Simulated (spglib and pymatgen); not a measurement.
Simulated powder pattern, Cu Kα, λ = 1.54184 Å (kinematic, ideal powder, no thermal factors, no anomalous dispersion; the 14 strongest lines at most, above 1 %, up to 2θ = 90°):

```json
[
 {"2θ (°)": "31.43", "I/Imax (%)": "57"},
 {"2θ (°)": "33.09", "I/Imax (%)": "100"},
 {"2θ (°)": "33.25", "I/Imax (%)": "84"},
 {"2θ (°)": "33.49", "I/Imax (%)": "37"},
 {"2θ (°)": "33.77", "I/Imax (%)": "83"},
 {"2θ (°)": "34.16", "I/Imax (%)": "78"},
 {"2θ (°)": "34.27", "I/Imax (%)": "75"},
 {"2θ (°)": "38.40", "I/Imax (%)": "28"},
 {"2θ (°)": "45.98", "I/Imax (%)": "19"},
 {"2θ (°)": "46.59", "I/Imax (%)": "21"},
 {"2θ (°)": "50.92", "I/Imax (%)": "30"},
 {"2θ (°)": "54.22", "I/Imax (%)": "19"},
 {"2θ (°)": "55.73", "I/Imax (%)": "18"},
 {"2θ (°)": "61.69", "I/Imax (%)": "17"}
]
```

**Question.** To which candidate does the pattern belong?
A) Hg, I4/mmm (No. 139), a = b = 4.1394 Å, c = 3.6045 Å, α = β = γ = 90.00°
B) Hg, P2₁/c (No. 14), a = 6.0740 Å, b = 6.4834 Å, c = 6.2467 Å, α = γ = 90.00°, β = 113.49°
C) Hg, P-1 (No. 2), a = 3.3206 Å, b = 3.4103 Å, c = 8.2955 Å, α = 95.86°, β = 96.63°, γ = 115.57°

**Answer.** C, Hg, P-1 (No. 2), a = 3.3206 Å, b = 3.4103 Å, c = 8.2955 Å, α = 95.86°, β = 96.63°, γ = 115.57°

Other candidates: Hg, DFT-relaxed, Materials Project mp-1077098; Hg, DFT-relaxed, Materials Project mp-569289.

The structure is the DFT-relaxed one (GGA, GGA+U or r2SCAN) of Materials Project entry mp-569360. Worked out with spglib and pymatgen to 0.01 Å.
